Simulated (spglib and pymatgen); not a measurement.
Total pair distribution g(r) of the ideal crystal, all pairs weighted alike, broadened by a Gaussian of σ = 0.08 Å:

| r (Å) | g(r) |
|---|---|
| 1.6 | 0.00 |
| 1.7 | 0.01 |
| 1.8 | 0.25 |
| 1.9 | 1.48 |
| 2.0 | 3.08 |
| 2.1 | 2.88 |
| 2.2 | 1.59 |
| 2.3 | 0.78 |
| 2.4 | 0.33 |
| 2.5 | 0.36 |
| 2.6 | 0.72 |
| 2.7 | 0.76 |
| 2.8 | 0.89 |
| 2.9 | 1.98 |
| 3.0 | 2.33 |
| 3.1 | 1.27 |
| 3.2 | 0.82 |
| 3.3 | 0.60 |
| 3.4 | 0.68 |
| 3.5 | 0.85 |
| 3.6 | 0.77 |
| 3.7 | 0.81 |
| 3.8 | 1.00 |
| 3.9 | 0.79 |
| 4.0 | 0.49 |
| 4.1 | 0.64 |
| 4.2 | 0.53 |
| 4.3 | 0.41 |
| 4.4 | 0.77 |
| 4.5 | 1.27 |
| 4.6 | 1.44 |
| 4.7 | 1.61 |
| 4.8 | 1.66 |
| 4.9 | 1.28 |
| 5.0 | 1.20 |
| 5.1 | 1.60 |
| 5.2 | 1.74 |
| 5.3 | 1.45 |
| 5.4 | 0.80 |
| 5.5 | 0.31 |
| 5.6 | 0.15 |
| 5.7 | 0.14 |
| 5.8 | 0.32 |
| 5.9 | 0.88 |
| 6.0 | 0.94 |

### Question
Which structure gives this pair distribution?
A. Li6Hf2O7, C2/c (No. 15), a = 10.3179 Å, b = 5.9229 Å, c = 10.0762 Å, α = γ = 90.00°, β = 100.33°
B. Li5AuO4, Fddd, origin choice 1 (No. 70), a = 5.8612 Å, b = 7.2973 Å, c = 18.8163 Å, α = β = γ = 90.00°
C. LiVO3, C2/c (No. 15), a = 10.2627 Å, b = 8.3271 Å, c = 5.8346 Å, α = γ = 90.00°, β = 111.59°
D. Li6ZnO4, P4₂/nmc, origin choice 1 (No. 137), a = b = 6.4790 Å, c = 4.6069 Å, α = β = γ = 90.00°

### Answer
A, Li6Hf2O7, C2/c (No. 15), a = 10.3179 Å, b = 5.9229 Å, c = 10.0762 Å, α = γ = 90.00°, β = 100.33°

Other candidates: Li6ZnO4, DFT-relaxed, Materials Project mp-14495; Li5AuO4, DFT-relaxed, Materials Project mp-757242; LiVO3, DFT-relaxed, Materials Project mp-19373.

Structure: Materials Project mp-772185, relaxed with DFT. Analysis: spglib and pymatgen, 0.01 Å.
